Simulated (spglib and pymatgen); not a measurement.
Eu(ErS₂)₂: orthorhombic, a = 11.8408 Å, b = 3.9294 Å, c = 14.1428 Å, α = 90.00°, β = 90.00°, γ = 90.00°.

Give the spacings of the planes (123) and (2 3 -2) and the angle between them.

d(123) = 1.793 Å, d(2 3 -2) = 1.258 Å, angle between normals 32.7°; both lie in the zone [-13 8 -1].

Give the spacings of the planes (1 -2 2) and (213) and the angle between them.

d(1 -2 2) = 1.869 Å, d(213) = 2.689 Å, angle between normals 115.4°; both lie in the zone [-8 1 5].

Give the spacings of the planes (-1 1 1) and (-1 1 0) and the angle between them.

d(-1 1 1) = 3.606 Å, d(-1 1 0) = 3.729 Å, angle between normals 14.8°; both lie in the zone [-1 -1 0].

Coordinates from mp-541052 of the Materials Project (computed, not measured). Worked out with spglib and pymatgen to 0.01 Å.
